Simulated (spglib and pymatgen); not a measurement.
The cell below is in an arbitrary setting: basis, origin, orientation and order of atoms are not standard.

```
Er12(ReC3)5
1.0
   -9.30757     5.06719    -1.25506
   -1.90665    -2.53385     3.90962
    7.51486     4.13831     6.34694
C Er Re
15 12 5
Direct
  0.74779   0.26379   0.62768
  0.54799   0.76379   0.23798
  0.61539   0.76379   0.77168
  0.29829   0.26379   0.17818
  0.89179   0.76379   0.49528
  0.08169   0.26379   0.29548
  0.35809   0.76379   0.42788
  0.08169   0.26379   0.42288
  0.86509   0.26379   0.96158
  0.27159   0.76379   0.68518
  0.62039   0.26379   0.50028
  0.08169   0.26379   0.74498
  0.80529   0.76379   0.15148
  0.54299   0.26379   0.96158
  0.41559   0.26379   0.96158
  0.08169   0.76379   0.38768
  0.81159   0.26379   0.14678
  0.35179   0.26379   0.41688
  0.28689   0.76379   0.16678
  0.08169   0.76379   0.75638
  0.89649   0.26379   0.50628
  0.50779   0.76379   0.96158
  0.53699   0.26379   0.23168
  0.87649   0.76379   0.96158
  0.26689   0.26379   0.69148
  0.65559   0.76379   0.53548
  0.62639   0.26379   0.77638
  0.23369   0.26379   0.96158
  0.08169   0.26379   0.11358
  0.74836   0.76379   0.29491
  0.41503   0.76379   0.62824
  0.92969   0.26379   0.80958
```

**Question.** Determine the space group and list the independent atoms.

**Answer.** Hexagonal, point group -6m2, Pearson symbol hP32; the primitive cell holds 32 atoms. Sites, in one of the equivalent choices of origin:

Space group P-62m (No. 189); a = b = 10.672 Å, c = 5.034 Å, α = β = 90.00°, γ = 120.00°

```csv
atom,site,symmetry,x,y,z
Er,6j,m..,0.1852,0.4553,0.0000
Er,3g,m2m,0.4261,0.4261,0.5000
Er,3g,m2m,0.7948,0.7948,0.5000
Re,3f,m2m,0.1520,0.1520,0.0000
Re,2d,-6..,0.3333,0.6667,0.5000
C,6k,m..,0.1899,0.4663,0.5000
C,3f,m2m,0.0000,0.6661,0.0000
C,3f,m2m,0.0000,0.5387,0.0000
C,3f,m2m,0.0000,0.2166,0.0000
```

Coordinates from mp-1203313 of the Materials Project (computed, not measured). Analysis: spglib and pymatgen, 0.01 Å.
